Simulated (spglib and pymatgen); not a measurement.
# Li₄MnSn₂Se₇: a form to analyse

This cell was written in a non-standard basis with a shifted origin.

```cif
data_Li8Mn2Se14Sn4
_chemical_formula_sum 'Li8 Mn2 Se14 Sn4'
_space_group_name_H-M_alt 'P 1'
_space_group_IT_number 1
_cell_length_a 10.87464
_cell_length_b 15.09211
_cell_length_c 7.34889
_cell_angle_alpha 104.091
_cell_angle_beta 90.000
_cell_angle_gamma 139.030
loop_
_space_group_symop_operation_xyz
  'x, y, z'
loop_
_atom_site_label
_atom_site_type_symbol
_atom_site_fract_x
_atom_site_fract_y
_atom_site_fract_z
_atom_site_occupancy
Li1 Li 0.38665 0.04089 0.43211 1
Li2 Li 0.38585 0.61689 0.69771 1
Li3 Li 0.89955 0.33309 0.90021 1
Li4 Li 0.38335 0.89969 0.82581 1
Li5 Li 0.88335 0.89969 0.19841 1
Li6 Li 0.39955 0.33309 0.55741 1
Li7 Li 0.88665 0.04089 0.73331 1
Li8 Li 0.88585 0.61689 0.04371 1
Mn1 Mn 0.39585 0.47349 0.15191 1
Mn2 Mn 0.89585 0.47349 0.44611 1
Se1 Se 0.02355 0.25869 0.03051 1
Se2 Se 0.00715 0.39909 0.59121 1
Se3 Se 0.52525 0.12229 0.79001 1
Se4 Se 0.01795 0.83429 0.31131 1
Se5 Se 0.50715 0.39909 0.93241 1
Se6 Se 0.51335 0.96749 0.20701 1
Se7 Se 0.51795 0.83429 0.64751 1
Se8 Se 0.52305 0.55049 0.51381 1
Se9 Se 0.50785 0.67649 0.06591 1
Se10 Se 0.52355 0.25869 0.35271 1
Se11 Se 0.02305 0.55049 0.16121 1
Se12 Se 0.01335 0.96749 0.88501 1
Se13 Se 0.00785 0.67649 0.73511 1
Se14 Se 0.02525 0.12229 0.45681 1
Sn1 Sn 0.89815 0.75509 0.59571 1
Sn2 Sn 0.90095 0.18969 0.32621 1
Sn3 Sn 0.39815 0.75509 0.28391 1
Sn4 Sn 0.40095 0.18969 0.98801 1
```

Determine the space group and list the independent atoms.

Monoclinic, point group m, Pearson symbol mS56; the primitive cell holds 28 atoms. Sites, in one of the equivalent choices of origin:

Space group Cc (No. 9); a = 18.4053 Å, b = 7.3489 Å, c = 10.8746 Å, α = γ = 90.00°, β = 93.24°

| atom | site | symmetry | x | y | z |
|---|---|---|---|---|---|
| Li | 4a | 1 | 0.1456 | 0.6730 | 0.4124 |
| Li | 4a | 1 | 0.4336 | 0.3494 | 0.3356 |
| Li | 4a | 1 | 0.0042 | 0.3137 | 0.1977 |
| Li | 4a | 1 | 0.2875 | 0.6714 | 0.1149 |
| Mn | 4a | 1 | 0.2173 | 0.1471 | 0.2590 |
| Sn | 4a | 1 | 0.3592 | 0.1691 | 0.9701 |
| Sn | 4a | 1 | 0.0765 | 0.1559 | 0.5383 |
| Se | 4a | 1 | 0.4703 | 0.1610 | 0.1355 |
| Se | 4a | 1 | 0.1158 | 0.3346 | 0.3500 |
| Se | 4a | 1 | 0.1788 | 0.1763 | 0.7088 |
| Se | 4a | 1 | 0.3929 | 0.6666 | 0.2784 |
| Se | 4a | 1 | 0.2545 | 0.3294 | 0.0733 |
| Se | 4a | 1 | 0.3247 | 0.1611 | 0.4165 |
| Se | 4a | 1 | 0.0369 | 0.1681 | 0.9977 |

Structure: Materials Project mp-1192737, relaxed with DFT. Worked out with spglib and pymatgen to 0.01 Å.
